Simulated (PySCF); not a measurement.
Gas-phase reaction: 2 AlOH ⇌ Al2O2 + H2

Method: PySCF energies plus ideal-gas RRHO corrections (1 bar). Table values come from the NASA 1993 polynomials. After a fit of one offset per element over all species, the range-separated, M06-2X, PBE0/def2-QZVP and CCSD(T)/def2-TZVPP enthalpies, where run, lie to one side of the table for Al2O2 (+36 kJ/mol): a fault of the table's entry, another state or a shared error of the levels is possible; this was not checked at source. S°(298 K) at PBE0/def2-TZVP differs from the NASA 1993 table for AlOH (+24 J/mol/K), Al2O2 (-11 J/mol/K); whether the harmonic model or the table's entry is off was not settled. † marks an energy on the PBE0/def2-TZVP geometry and frequencies. CCSD(T) freezes the core. All species are closed-shell singlets. CCSD(T) isn't extrapolated to the basis-set limit; its ΔH°(298 K) is 0.2 kJ in def2-SVP and -20.4 kJ in def2-TZVPP. The harmonic model lacks anharmonicity and excited electronic states, which grow with temperature; levels with a mode under 35 cm⁻¹ are left out. Strong static correlation: Al2O2. Soft modes under 120 cm⁻¹ make the harmonic entropy rough for AlOH. The table's entry may be an old estimate for AlOH, Al2O2 (not checked at source). Warning, large T1 diagnostic: Al2O2 (CCSD(T)/def2-SVP†).

| level | ΔH°(298 K), kJ | minus table | ΔG°(1200 K), kJ |
|---|---|---|---|
| table | -34.7 | - | -29.2 |
| CCSD(T)/def2-SVP† | 0.2 | 34.9 | 98.9 |
| M06-2X/def2-TZVP† | 26.0 | 60.7 | 124.7 |
| PBE/def2-TZVP† | -31.0 | 3.7 | 67.7 |
| r2SCAN/def2-TZVP† | -45.4 | -10.7 | 53.3 |
| ωB97M-V/def2-TZVP† | 42.2 | 76.9 | 140.9 |
